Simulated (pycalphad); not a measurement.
Source of the numbers: pycalphad with the COST 507 light-alloy database (1999); pressure 1 atm. The data set is of 1999 and partly superseded. Amounts are mole fractions of atoms.

Problem. Give the equilibrium state of Mg-9.5Zn (at.%) at 775 K.

Solution. liquid, fraction 0.539, with 16.3 Zn at.%; hcp, fraction 0.461, with 1.5 Zn at.%.

Problem. Give the equilibrium state of Mg-9.5Zn (at.%) at 350 K.

Solution. hcp, fraction 0.822, with 0.31 Zn at.%; MGZN, fraction 0.178, with 52.0 Zn at.%.

Database names, with the compositions (at.%) that they take in these runs: MGZN: Zn 52 Mg 48.
